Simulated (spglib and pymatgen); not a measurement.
Space group Cmce (No. 64); a = 5.817 Å, b = 11.783 Å, c = 6.801 Å, α = β = γ = 90.00°

| atom | site | symmetry | x | y | z |
|---|---|---|---|---|---|
| Na | 8f | m.. | 0.0000 | 0.3231 | 0.0705 |
| V | 8f | m.. | 0.0000 | 0.0708 | 0.1440 |
| N | 8f | m.. | 0.0000 | 0.4180 | 0.3815 |
| N | 8e | .2. | 0.2500 | 0.1379 | 0.2500 |

Problem. Do the factor-group analysis of the Γ-point phonons.

Solution. Point group mmm, 16 atoms in the primitive cell, 48 modes. Γ = 7Ag + 5B1g + 4B2g + 8B3g + 4Au + 8B1u + 7B2u + 5B3u. Acoustic: B1u + B2u + B3u. IR active: 7B1u + 6B2u + 4B3u. Raman active: 7Ag + 5B1g + 4B2g + 8B3g. Silent: 4Au. (Labels as in phonopy's character tables, standard setting.)

The structure is the DFT-relaxed one (GGA, GGA+U or r2SCAN) of Materials Project entry mp-1029711. Worked out with spglib and pymatgen to 0.01 Å.
